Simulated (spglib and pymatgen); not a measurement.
This cell was written in a non-standard basis with a shifted origin.

```
Mg2SnSe4
1.0
   13.67829     7.93755     0.00000
  -13.67829     0.00000     6.53389
   13.67829     7.93755     6.53389
Mg Se Sn
8 16 4
Direct
  0.99180   0.54040   0.04677
  0.22327   0.02093   0.56530
  0.22139   0.52093   0.56718
  0.99180   0.04040   0.54677
  0.99180   0.04040   0.04677
  0.76033   0.05987   0.52824
  0.76221   0.55987   0.52636
  0.99180   0.54040   0.54677
  0.05451   0.86796   0.98090
  0.06715   0.37428   0.47458
  0.38643   0.88290   0.90214
  0.81336   0.86789   0.97521
  0.40571   0.71284   0.63602
  0.59717   0.19790   0.19140
  0.57789   0.36796   0.45752
  0.92909   0.21284   0.11264
  0.17024   0.21291   0.11833
  0.59053   0.87428   0.95120
  0.65838   0.71291   0.63019
  0.91645   0.70652   0.61896
  0.32522   0.36789   0.46335
  0.20143   0.69790   0.58714
  0.78217   0.38290   0.50640
  0.39307   0.20652   0.14234
  0.98380   0.20168   0.80477
  0.82236   0.70168   0.96621
  0.16124   0.37912   0.12733
  0.99980   0.87912   0.28877
```

**Question.** Find the space group, the conventional cell and the occupied Wyckoff positions.

**Answer.** Orthorhombic, point group mmm, Pearson symbol oP28; the primitive cell holds 28 atoms. Sites, in one of the equivalent choices of origin:

Space group Pnma (No. 62); a = 13.6783 Å, b = 7.9375 Å, c = 6.5339 Å, α = 90.00°, β = 90.00°, γ = 90.00°

```tsv
atom	site	symmetry	x	y	z
Mg	4a	-1	0.0000	0.0000	0.0000
Mg	4c	.m.	0.2305	0.2500	0.5009
Sn	4c	.m.	0.4113	0.2500	0.0807
Se	4c	.m.	0.0925	0.7500	0.1979
Se	4c	.m.	0.0775	0.2500	0.2441
Se	8d	1	0.3307	0.0032	0.2617
```

The structure is the DFT-relaxed one (GGA, GGA+U or r2SCAN) of Materials Project entry mp-1194265. By spglib and pymatgen, symprec 0.01 Å.
